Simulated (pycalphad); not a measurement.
Phase fractions of Sn-4.188Al (wt.%)

All values are pycalphad results on the COST 507 light-alloy database (1999) (1 atm), not direct measurements. The database dates from 1999; later assessments differ in places, in temperatures and in the compounds included. Phase fractions are per mole of atoms.

| T (K) | liquid | fcc | bct (Sn) |
|---|---|---|---|
| 720 | 1.000 | - | - |
| 640 | 0.918 | 0.082 | - |
| 560 | … | … | - |
| 480 | - | … | … |
| 400 | - | 0.159 | 0.841 |

Task: Complete the blanks.

Result: 
- 560, liquid: 0.873
- 560, fcc: 0.127
- 480, fcc: 0.155
- 480, bct (Sn): 0.845
